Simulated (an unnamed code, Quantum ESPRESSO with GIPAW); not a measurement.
# Working through the 19F shielding tensor of YSF

A GIPAW calculation (PBEsol, plane-wave PAW, Quantum ESPRESSO with GIPAW in a patched development version; no macroscopic shape term) gives this shielding tensor, in ppm and Cartesian axes, for one F site of YSF (atom 5; bound to Y4; site symmetry -4m2):

```
    191.50        0.00        0.00
      0.00      191.50        0.00
      0.00        0.00      252.70
```

The cell is the P4/nmm form of a database entry, atoms relaxed, static and at 0 K.

Shifts follow from reference lines fitted to measured solids with this functional and these files. 19F: δ = (90.6 − σ) / 1.258, zero at CFCl3, fitted to 14 measured values, from BaF2, BaLiF3, CdF2, InF3, K3YF6, KF, LiF, MgF2 and NaF and others, with a scatter of 7.1 ppm r.m.s. (CaF2, LaF3 and ScF3 fall off this line, as semilocal functionals put their cations' empty d or f shells too low, and are left out), on σ without the shape term. Kinds of site that fitted badly were split off after the misses were seen, so the scatter is that of the points kept.

**Task.** Find the isotropic shielding, the principal values, span and skew, and the reduced anisotropy and asymmetry, and turn them into shifts.

1. The isotropic value is a third of the trace: (191.50 + 191.50 + 252.70) / 3 = 211.9 ppm.

2. Line positions depend to first order on the symmetric part alone, (σ + σᵀ)/2, which here differs from the tensor by rounding at most. Less the isotropic value it is

```
    -20.40        0.00        0.00
      0.00      -20.40        0.00
      0.00        0.00       40.80
```

3. For this traceless matrix D, let p = tr(D²)/6 = 416.2 and q = det(D)/2 = 8490. With φ = arccos(q / p^(3/2)) / 3 = 0.00°, the eigenvalues are 2√p cos(φ + 120°·m): 40.8, -20.4 and -20.4. So σ11 = 191.5, σ22 = 191.5 and σ33 = 252.7 ppm.

4. Span Ω = σ33 − σ11 = 61.2 ppm. Skew κ = 3(σ_iso − σ22)/Ω = 1.00.

5. In the Haeberlen order, zz is the value farthest from σ_iso (252.7), yy the nearest (191.5). The reduced anisotropy is σ_zz − σ_iso = 40.8 ppm and η = (σ_yy − σ_xx)/(σ_zz − σ_iso) = 0.00. η = 0 and κ = ±1 follow from the axis through the site.

6. On the shift scale δ = (90.6 − σ) / 1.258: δ_iso = -96.5 ppm, δ11 = -80.3, δ22 = -80.3, δ33 = -128.9 ppm. From the shielding alone, a static powder pattern of a rigid site has its edges at δ11 and δ33 and its peak at δ22; dipolar couplings among these abundant spins would blur it. The line's scatter, 7.1 ppm, is the least error to expect on δ_iso. The slope was fitted to isotropic values, so its use on principal values is an assumption.

Measured cost of this study's runs, whether or not they are used above (PBEsol, YSF, 6 atoms), on shared hosts:

| program | run | k-mesh | cutoff | hardware | runs | wall time |
| --- | --- | --- | --- | --- | --- | --- |
| unnamed code | SCF and fields at the nuclei | 9×9×5 | 420 eV | 4 threads of Arm Neoverse V1 | 1 | 4.1 s |

Each time is that of one step. Some steps read the files of earlier runs, which need not all be listed here.

[Banner, clock, file and message-heading lines were taken out of the pw.x and gipaw.x logs.]

[Logs are printed without paths, hosts, clocks, repeated set-up lines and the standing remarks that a program may print on its own settings, such as how far it seeks lower states.]

[Hosts, paths, dates, database ids (printed as entryN), source tags and the programs' standing remarks are cut or masked in the printed files.]

[This study's Quantum ESPRESSO runs used a patched development version (8.0dev).]
